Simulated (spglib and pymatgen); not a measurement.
## CaCu(GeO$_{3}$)$_{2}$ in C2/c

Space group C2/c (No. 15); a = 10.391 Å, b = 9.195 Å, c = 5.449 Å, α = γ = 90.00°, β = 107.18°

| atom | site | symmetry | x | y | z |
|---|---|---|---|---|---|
| Ca | 4e | 2 | 0.0000 | 0.6992 | 0.2500 |
| Cu | 4e | 2 | 0.0000 | 0.0976 | 0.2500 |
| Ge | 8f | 1 | 0.2176 | 0.4018 | 0.2882 |
| O | 8f | 1 | 0.1423 | 0.5295 | 0.0249 |
| O | 8f | 1 | 0.1407 | 0.2397 | 0.1614 |
| O | 8f | 1 | 0.1052 | 0.0933 | 0.6189 |

Describe the stacking of atomic layers parallel to (010) and the surface mesh of an ideal cut.

Surface mesh 5.449 Å × 10.209 Å, angle 103.5°, area 54.09 Å². The stacking repeats (up to a lateral shift) every 4.598 Å. Layers (atoms within 0.1 Å grouped), per mesh:

```
layer  height (Å)      atoms  formal charge  gap to next (Å)
-----  ----------  ---------  -------------  ---------------
1            0.02  Ge2 Cu O2             +6             0.61
2            0.63         O2             -4             0.54
3            1.17         O2             -4             0.61
4            1.79  O2 Cu Ge2             +6             0.95
5            2.73         Ca             +2             0.37
6            3.11         O2             -4             0.19
7            3.30         O2             -4             0.37
8            3.67         Ca             +2             0.95
```

With formal charges Ca +2, Cu +2, Ge +4, O -2: the layers are charged, but a repeat unit that starts at layer 3 has no dipole, Tasker type II (non-polar for that cut).

Coordinates from mp-6297 of the Materials Project (computed, not measured). Worked out with spglib and pymatgen to 0.01 Å.
